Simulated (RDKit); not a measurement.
RDKit input (MMFF94):

```python
from rdkit import Chem
from rdkit.Chem import AllChem, rdDetermineBonds

mol = Chem.MolFromXYZFile('mol.xyz')
rdDetermineBonds.DetermineBonds(mol, charge=-1)
print('SMILES', Chem.MolToSmiles(Chem.RemoveHs(mol)))
ff = AllChem.MMFFGetMoleculeForceField(mol, AllChem.MMFFGetMoleculeProperties(mol))
e0 = ff.CalcEnergy()
flag = ff.Minimize(maxIts=5000, forceTol=1e-5)
print(f'energy {e0:.4f} -> {ff.CalcEnergy():.4f} kcal/mol, converged: {flag == 0}')
print(Chem.MolToXYZBlock(mol))
```
mol.xyz:
```
11

C      1.93167300    -0.23326600     0.04954200
C      0.62367000    -0.46997200    -0.30476800
O      0.14385400    -1.35576800    -1.08410700
C     -0.40748200     0.47185200     0.33305900
O     -0.16589300     1.38616200     1.10608100
C     -1.84424900     0.18758000    -0.07585200
H      2.72525600    -0.85110800    -0.35437400
H      2.17803900     0.56792400     0.73121700
H     -1.93564500     0.24877400    -1.16158200
H     -2.10172200    -0.84158200     0.17996400
H     -2.51129100     0.89568500     0.41709200
```

Output:

```
SMILES C=C([O-])C(C)=O
energy 34.5253 -> 30.7295 kcal/mol, converged: True
11

C      1.903585   -0.217258    0.059063
C      0.651726   -0.510679   -0.334426
O      0.261932   -1.418205   -1.120340
C     -0.407771    0.416521    0.288051
O     -0.115092    1.331525    1.067970
C     -1.858712    0.186162   -0.078763
H      2.734762   -0.804185   -0.315098
H      2.130277    0.590728    0.743875
H     -2.005474    0.320950   -1.153650
H     -2.177702   -0.810324    0.238019
H     -2.481323    0.921046    0.441570
```

The dipole moment of an ion depends on the origin.

The geometry given is a B3LYP-D3(BJ)/def2-TZVP minimum.
